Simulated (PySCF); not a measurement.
Gas-phase reaction: CH3Cl + 2 C2H2 (acetylene) = CHCl + C4H6 (butadiene)

Method: PySCF energies plus ideal-gas RRHO corrections (1 bar). Table values come from the NASA 1993 polynomials. † marks an energy on the PBE0/def2-TZVP geometry and frequencies; other levels use their own. MP2 and CCSD(T) freeze the core. 6-31G* has spherical d functions here. All species are closed-shell singlets. MP2 isn't extrapolated to the basis-set limit. CCSD(T) isn't extrapolated to the basis-set limit. The table's entry may be an old estimate for CHCl (not checked at source). Warning, large T1 diagnostic: CHCl (CCSD(T)/def2-SVP†).

```
level               ΔH°(298 K), kJ
------------------  --------------
table                         43.9
BLYP/def2-TZVP†               52.3
CCSD(T)/def2-SVP†             40.4
HF/6-31G*                        ?
MP2/def2-SVP†                    ?
PBE/def2-TZVP†                   ?
PBE0/def2-QZVP†               26.6
r2SCAN/def2-TZVP†             28.6
LDA/def2-TZVP†                -2.9
ωB97M-V/def2-TZVP†               ?
```

Question: Some entries are withheld; supply them.

Answer: 
- HF/6-31G*, ΔH°(298 K), kJ: 36.6
- MP2/def2-SVP†, ΔH°(298 K), kJ: 78.6
- PBE/def2-TZVP†, ΔH°(298 K), kJ: 24.4
- ωB97M-V/def2-TZVP†, ΔH°(298 K), kJ: 43.6
